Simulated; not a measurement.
Unnamed-code run on TiO₂ (Cmm2, 6 atoms in the cell): self-consistent single point.

Level of theory: PBE (plane waves, PAW; the unnamed code).

```
CELL_PARAMETERS angstrom
      4.57623     0.00000     0.00000
      0.00000     4.57623     0.00000
      0.00000     0.00000     2.95112
ATOMIC_POSITIONS crystal
  Ti 0.00000 0.00000 0.01694
  Ti 0.50000 0.50000 0.50000
  O  0.30500 0.30500 0.00000
  O  0.80500 0.19500 0.50000
  O  0.19500 0.80500 0.50000
  O  0.69500 0.69500 0.00000
```

Reference input (self-consistent single point, DFT, PBE, plane waves, default PAW files): basis.ecutwfc = 30.9 Ry; kpoints.mp_grid.grid = 6 6 8; hamiltonian.xc = pbe; hamiltonian.pseudopotentials = {kind: paw} (the program's default PAW files); scf.occupations.method = fermi_dirac; scf.occupations.width = 0.0037 Ry. This run's input differs from it in these lines:

Input for the unnamed code:
```diff
@@ -15,3 +15,3 @@
 kpoints:
-  mp_grid: { grid: [6, 6, 8] }
+  mp_grid: { grid: [4, 4, 5], shift: [0.5, 0.5, 0.5] }
 hamiltonian:
```

Output, abridged:

```
SCF iter   1: F=—  HF=-7277.255841 eV  |F-HF|=—  |Δ(HF+E_count)|=         —  Δρ=2.18e-3  dr2=1.87e-3  ethr=1.77e-3  ⟨swp⟩=5.2  Hψ=2163  notcnv=0
all-band conjugate gradients solve this SCF's bands
preconditioner: auto → Resta (q_TF=auto, 2.616 Å⁻¹)
SCF iter   2: F=—  HF=-7277.256528 eV  |F-HF|=—  |Δ(HF+E_count)|=   6.87e-4  Δρ=1.30e-3  dr2=5.45e-4  ethr=3.89e-6  ⟨swp⟩=2.4  Hψ=993  notcnv=0
SCF iter   3: F=—  HF=-7277.256767 eV  |F-HF|=—  |Δ(HF+E_count)|=   2.39e-4  Δρ=6.40e-4  dr2=1.47e-4  ethr=1.14e-6  ⟨swp⟩=2.3  Hψ=817  notcnv=0
SCF iter   4: F=—  HF=-7277.256909 eV  |F-HF|=—  |Δ(HF+E_count)|=   1.42e-4  Δρ=2.34e-4  dr2=2.48e-5  ethr=3.06e-7  ⟨swp⟩=2.7  Hψ=820  notcnv=0
SCF iter   5: F=—  HF=-7277.256837 eV  |F-HF|=—  |Δ(HF+E_count)|=   7.24e-5  Δρ=5.90e-5  dr2=2.57e-6  ethr=5.16e-8  ⟨swp⟩=2.1  Hψ=774  notcnv=0
SCF iter   6: F=—  HF=-7277.256837 eV  |F-HF|=—  |Δ(HF+E_count)|=   6.23e-7  Δρ=2.19e-5  dr2=3.58e-7  ethr=5.36e-9  ⟨swp⟩=2.1  Hψ=777  notcnv=0
SCF iter   7: F=-7277.256837 eV  HF=-7277.256837 eV  |F-HF|=4.06e-9  |Δ(HF+E_count)|=   4.03e-8  Δρ=1.05e-5  dr2=6.28e-8  ethr=2.08e-10  ⟨swp⟩=6.8  Hψ=2135  notcnv=0
SCF 1 converged in 7 iterations: F = -7277.256837 eV  dr2 = 6.28e-8
Free energy (F): -7277.256837 eV
Internal energy: -7277.256837 eV  (E = F + TS)
E sigma→0 (E₀):  -7277.256837 eV
Fermi energy:    10.210806 eV
--- Forces (eV/Å), atoms counted from 1 ---
  atom   1  Ti    -0.00000000     0.00000000    -0.07648668
  atom   2  Ti    -0.00000000     0.00000000     0.01786270
  atom   3  O     -0.10393591    -0.10393591    -0.00989058
  atom   4  O     -0.12907292     0.12907292     0.03920881
  atom   5  O      0.12907292    -0.12907292     0.03920881
  atom   6  O      0.10393591     0.10393591    -0.00989058
--- Stress (GPa, compression-positive) ---
        8.043136      -0.179936      -0.000000
       -0.179936       8.043136       0.000000
       -0.000000      -0.000000       7.438428
  P = ⅓ Tr σ = 7.8416 GPa (78.416 kbar)
  The stress holds the Pulay correction. Without it, at fixed plane waves, as pw.x and ABINIT print it: P = 7.1207 GPa
```

The run converged in 7 iterations. Against the reference run the free energy stays essentially unchanged (within 1 meV/atom), the pressure hardly changes (7.85 to 7.84 GPa), the largest force moves little (0.185 to 0.187 eV/Å) and the gap on the mesh goes from 1.952 to 2.253 eV.

The starting cell has typed, rounded lattice constants, without a prior relaxation at this level. Its lattice was rescaled by up to half a per cent. One atom was moved a little off its site on purpose. The unnamed code's pressure includes its estimate of the finite-basis (Pulay) stress. Without the estimate this run gives 7.12 GPa. Another mesh or the band path of this cell gives a smaller gap, so this value is not converged in the mesh.
